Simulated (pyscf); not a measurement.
Single points on ωB97X-D3(BJ)/def2-SVP structures (PySCF, gas phase).

### Question
Estimate by transition-state theory the rate constant of H₃Si–S–SiH₃ (SMILES [SiH3]S[SiH3]) + HI (SMILES I) → H₃Si–I (SMILES [SiH3]I) + H₃Si–SH (SMILES [SiH3]S) (singlet surface; S–Si, H–I broken, I–Si, H–S formed) at 600 K, with ωB97M-D3(BJ)/def2-TZVP energies (ideal gas, 1 atm, RRHO with modes under 100 cm⁻¹ raised to 100, one conformer, R ln 2 for chiral ones without a mode under 150 cm⁻¹; no tunnelling).

### Answer
The electronic barrier is 23.3 kcal/mol and the thermal terms add +22.3, so ΔG‡ = 45.6 kcal/mol. With k_BT/h = 1.25e+13 s⁻¹ and RT = 1.192 kcal/mol, and a volume of 8.18e-20 cm³ per molecule at 1 atm, k = 2.5e-23 cm³ molecule⁻¹ s⁻¹. Wigner's tunnelling factor for 162i cm⁻¹ would be 1.01. A shift of 1 kcal/mol in the barrier changes k by a factor 2.3. On the product side the descent ends in a complex (not fully relaxed), 4.1 kcal/mol under the separated species and 29.2 kcal/mol under the saddle at ωB97X-D3(BJ)/def2-TZVP. At ωB97X-D3(BJ)/def2-TZVP the barrier from the zero used here is 19.2 kcal/mol. This is the saddle that the search found; another between the same sides may lie lower. Elements past Kr carry the def2 core potentials, without spin-orbit coupling.
